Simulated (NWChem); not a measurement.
System: C2H5FOSi; SMILES O=C[C@H](F)[SiH3]

Input file for NWChem:

```
start job
memory heap 200 mb stack 900 mb global 1100 mb
geometry units angstroms noautosym nocenter noautoz
  O      0.807620     1.986511     0.090859
  C     -0.204212     1.368351     0.281342
  C     -0.508155     0.041088    -0.357793
  F     -1.734753    -0.413122     0.081058
  Si     0.835339    -1.280719     0.023188
  H     -1.015702     1.723605     0.970158
  H     -0.547675     0.191732    -1.453897
  H      0.365732    -2.573148    -0.551251
  H      0.979771    -1.400628     1.502144
  H      2.121897    -0.864693    -0.600134
end
basis spherical
  * library 6-31g*
end
dft
  xc pbe0
  iterations 150
end
cosmo
  do_cosmo_smd true
  solvent dmso
end
task dft energy
```

All runs use the structure optimised with PBE0/def2-SVP. Solvent: dimethyl sulfoxide.

Level: PBE0/6-31G* with SMD (1 M gas to 1 M solution), gas-phase geometry. Reactions with the solvent are ignored.

Problem. Give the results of this calculation. (PBE0/6-31G* (spherical d), SMD on the gas-phase geometry.) Quantities: solvation free energy (kcal/mol); cavity-dispersion-structure term (kcal/mol); dipole in solution (D).

Solution. 
```
Property                                     Value
-------------------------------------------  -----
solvation free energy (kcal/mol)              -3.7
cavity-dispersion-structure term (kcal/mol)    0.4
dipole in solution (D)                        1.48
```
